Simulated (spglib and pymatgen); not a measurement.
# CaMnAs$_{2}$H$_{6}$O$_{10}$: one structure

The cell below is in an arbitrary setting: basis, origin, orientation and order of atoms are not standard.

```
CaMnAs2H6O10
1.0
   -1.17827    -0.64143    -8.47196
    4.73733    -8.30276    -8.47196
   -1.13559    -7.66133     0.00000
As Ca H Mn O
4 2 12 2 20
Direct
  0.23432   0.92104   0.69147
  0.70912   0.59084   0.56427
  0.79232   0.12014   0.12667
  0.15112   0.39174   0.12907
  0.27022   0.62774   0.65457
  0.67322   0.88414   0.60117
  0.59422   0.47114   0.42367
  0.88542   0.52124   0.33487
  0.50482   0.17804   0.97277
  0.89952   0.88034   0.89477
  0.64032   0.00564   0.83837
  0.43862   0.33384   0.28297
  0.30312   0.50624   0.41737
  0.19992   0.25424   0.70607
  0.05802   0.99064   0.92087
  0.34922   0.04074   0.83207
  0.74352   0.25764   0.54967
  0.04392   0.63154   0.36097
  0.73182   0.41774   0.11657
  0.21162   0.09414   0.13917
  0.34142   0.17924   0.19997
  0.52632   0.59504   0.48347
  0.32872   0.33724   0.33987
  0.88302   0.41514   0.87217
  0.62102   0.39464   0.39347
  0.61472   0.17464   0.91587
  0.06042   0.09674   0.38357
  0.01832   0.05844   0.06147
  0.92512   0.45344   0.19427
  0.91582   0.52524   0.45407
  0.77572   0.89534   0.86207
  0.02762   0.98664   0.80167
  0.88012   0.93364   0.41187
  0.41712   0.91684   0.77227
  0.37852   0.70044   0.80977
  0.56492   0.81144   0.44597
  0.06332   0.57824   0.84387
  0.60202   0.33264   0.05577
  0.32242   0.11724   0.86227
  0.16772   0.61654   0.39367
```

Question: Reduce this cell to its standard setting and name the space group.

Answer: Triclinic, point group -1, Pearson symbol aP40; the primitive cell holds 40 atoms. Sites, in one of the equivalent choices of origin:

Space group P-1 (No. 2); a = 7.051 Å, b = 7.745 Å, c = 8.578 Å, α = 84.60°, β = 82.10°, γ = 81.57°

| atom | site | symmetry | x | y | z |
|---|---|---|---|---|---|
| Ca | 2i | 1 | 0.1282 | 0.8985 | 0.1703 |
| Mn | 2i | 1 | 0.3382 | 0.1505 | 0.4219 |
| H | 2i | 1 | 0.4221 | 0.2330 | 0.0448 |
| H | 2i | 1 | 0.2497 | 0.5398 | 0.0817 |
| H | 2i | 1 | 0.8756 | 0.3913 | 0.0522 |
| H | 2i | 1 | 0.4983 | 0.4235 | 0.2735 |
| H | 2i | 1 | 0.2848 | 0.5110 | 0.3377 |
| H | 2i | 1 | 0.2347 | 0.4723 | 0.6790 |
| As | 2i | 1 | 0.3642 | 0.1370 | 0.8152 |
| As | 2i | 1 | 0.8349 | 0.2287 | 0.4277 |
| O | 2i | 1 | 0.1394 | 0.6264 | 0.0566 |
| O | 2i | 1 | 0.5813 | 0.7067 | 0.0617 |
| O | 2i | 1 | 0.4233 | 0.0046 | 0.2070 |
| O | 2i | 1 | 0.1777 | 0.0383 | 0.9139 |
| O | 2i | 1 | 0.0555 | 0.1264 | 0.3513 |
| O | 2i | 1 | 0.3613 | 0.4043 | 0.2880 |
| O | 2i | 1 | 0.7693 | 0.4045 | 0.2866 |
| O | 2i | 1 | 0.1609 | 0.6947 | 0.3937 |
| O | 2i | 1 | 0.3025 | 0.2639 | 0.6509 |
| O | 2i | 1 | 0.6592 | 0.0965 | 0.4295 |

The structure is the DFT-relaxed one (GGA, GGA+U or r2SCAN) of Materials Project entry mp-780696. Worked out with spglib and pymatgen to 0.01 Å.
